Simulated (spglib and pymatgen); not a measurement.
Film: Tl2Pt, I4/mcm (No. 140), a = b = 6.9329 Å, c = 5.6518 Å, α = β = γ = 90.00°.

Substrate: SrTiO3, Pm-3m (No. 221), a = b = c = 3.9127 Å, α = β = γ = 90.00°; face (001).

Find a small coincidence cell for low-index faces of Tl2Pt on SrTiO3 (001), and its misfit.

One answer among several that fit: lattice matching after Zur and McGill, cells up to 250 Å², about 3 % in length and 1 % in angle, strain as put on the film; geometry alone, chemistry at the interface ignored.

```tsv
film face	film meshes	substrate meshes	area (Å²)	side 1 (Å)	side 2 (Å)	angle (°)	strain 1 (%)	strain 2 (%)
(001)	4	13	199.0	14.11	14.11	90.0	+1.7	+1.7
(100)	4	10	153.1	5.53	27.67	90.0	-2.1	-0.2
(110)	5	9	137.8	5.53	25.05	83.7	-2.1	+1.5
(101)	4	8	122.5	5.53	22.13	90.0	-2.2	+1.0
```

SrTiO3: The structure is the DFT-relaxed one (GGA, GGA+U or r2SCAN) of Materials Project entry mp-5229.

Structure: Materials Project mp-571160, relaxed with DFT. Worked out with spglib and pymatgen to 0.01 Å.
